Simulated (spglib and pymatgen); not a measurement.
# CuTeSe structure problem

```cif
data_Cu4Se4Te4
_chemical_formula_sum 'Cu4 Te4 Se4'
_space_group_name_H-M_alt 'P213'
_space_group_IT_number 198
_space_group_name_Hall 'P 2ac 2ab 3'
_cell_length_a 6.40034
_cell_length_b 6.40034
_cell_length_c 6.40034
_cell_angle_alpha 90.000
_cell_angle_beta 90.000
_cell_angle_gamma 90.000
loop_
_atom_site_label
_atom_site_type_symbol
_atom_site_symmetry_multiplicity
_atom_site_Wyckoff_symbol
_atom_site_fract_x
_atom_site_fract_y
_atom_site_fract_z
_atom_site_occupancy
Cu1 Cu 4 a 0.01016 0.01016 0.01016 1
Te1 Te 4 a 0.37990 0.37990 0.37990 1
Se1 Se 4 a 0.61643 0.61643 0.61643 1
```

Q: List the strongest reflections for Co Kα radiation (λ = 1.79026 Å).

A: Simulated powder pattern, Co Kα, λ = 1.79026 Å (kinematic, ideal powder, no thermal factors, no anomalous dispersion; the 30 strongest lines at most, above 1 %, up to 2θ = 90°):

| 2θ (°) | I/Imax (%) | hkl |
|---|---|---|
| 22.82 | 4.7 | (110) |
| 28.04 | 2.5 | (111) |
| 32.49 | 24 | (200) |
| 36.45 | 100 | (210)+(201) |
| 40.07 | 79 | (211) |
| 46.60 | 12 | (220) |
| 52.50 | 1.4 | (301)+(310) |
| 55.27 | 56 | (311) |
| 57.96 | 5.7 | (222) |
| 60.56 | 29 | (302)+(320) |
| 63.11 | 44 | (321)+(312) |
| 68.03 | 7.5 | (400) |
| 72.79 | 2.2 | (411)+(330) |
| 77.43 | 2.7 | (420)+(402) |
| 79.72 | 21 | (421)+(412) |
| 81.99 | 9.6 | (332) |
| 86.50 | 3.4 | (422) |

The structure is the DFT-relaxed one (GGA, GGA+U or r2SCAN) of Materials Project entry mp-1225744. By spglib and pymatgen, symprec 0.01 Å.
